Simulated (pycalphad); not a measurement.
All values are pycalphad results on the COST 507 light-alloy database (1999) (1 atm), not direct measurements. These are 1990s assessments: newer ones move some temperatures and phases. Phase fractions are per mole of atoms.

Task: Give the equilibrium state of Mg-61.05Zn (at.%) at 790 K.

Result: 
```
T = 790.00 K, P = 101325 Pa, N = 1 mol of atoms
G = -46674 J/mol, H = 5452 J/mol, S = 65.98 J/(mol K)  (SER reference)
chemical potentials (J/mol): Mg -38585, Zn -51835
phase             fraction      x(Mg)      x(Zn)
LAVES_C14           0.7352     0.3377     0.6623
LIQUID              0.2648     0.5332     0.4668
```

Task: Give the equilibrium state of Mg-61.05Zn (at.%) at 430 K.

Result: MG2ZN3, fraction 0.842, with 60.0 Zn at.%; LAVES_C14, fraction 0.158, with 66.6 Zn at.%.

Database names, with the compositions (at.%) that they take in these runs: LAVES_C14: Zn 66 Mg 33; MG2ZN3: Zn 60 Mg 40.
